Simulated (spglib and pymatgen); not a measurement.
An unreduced description of a crystal follows.

```
CaZnSiH2O5
1.0
    1.32575    -8.05036     5.32764
   -1.25722   -16.10072     5.32764
    3.84020     8.05036    -5.32764
Ca H O Si Zn
2 4 10 2 2
Direct
  0.10336   0.11431   0.70988
  0.45976   0.90151   0.35348
  0.29006   0.53891   0.57818
  0.56276   0.50611   0.64348
  0.22856   0.67451   0.97768
  0.81406   0.99091   0.05418
  0.52566   0.28381   0.61418
  0.73906   0.35701   0.40078
  0.01656   0.47311   0.28748
  0.48026   0.55711   0.74578
  0.23996   0.05171   0.99088
  0.91316   0.75291   0.33588
  0.32676   0.37811   0.90408
  0.73056   0.61811   0.51848
  0.06326   0.89111   0.16278
  0.42616   0.15391   0.87788
  0.12546   0.36131   0.35798
  0.34986   0.41251   0.13358
  0.76656   0.61611   0.73368
  0.76596   0.11731   0.73428
```

Reduce this cell to its standard setting and name the space group.

Monoclinic, point group m, Pearson symbol mS40; the primitive cell holds 20 atoms. Sites, in one of the equivalent choices of origin:

Space group Cc (No. 9); a = 5.166 Å, b = 16.101 Å, c = 5.474 Å, α = γ = 90.00°, β = 103.28°

| atom | site | symmetry | x | y | z |
|---|---|---|---|---|---|
| Ca | 4a | 1 | 0.1483 | 0.0718 | 0.8556 |
| Zn | 4a | 1 | 0.4918 | 0.7497 | 0.4968 |
| Si | 4a | 1 | 0.4834 | 0.1378 | 0.4766 |
| H | 4a | 1 | 0.3448 | 0.5829 | 0.2732 |
| H | 4a | 1 | 0.1758 | 0.5120 | 0.0986 |
| O | 4a | 1 | 0.3547 | 0.5415 | 0.1394 |
| O | 4a | 1 | 0.3116 | 0.3567 | 0.0431 |
| O | 4a | 1 | 0.3571 | 0.2066 | 0.6486 |
| O | 4a | 1 | 0.3662 | 0.1587 | 0.1780 |
| O | 4a | 1 | 0.3937 | 0.0452 | 0.5500 |

Structure: Materials Project mp-696853, relaxed with DFT. Analysis: spglib and pymatgen, 0.01 Å.
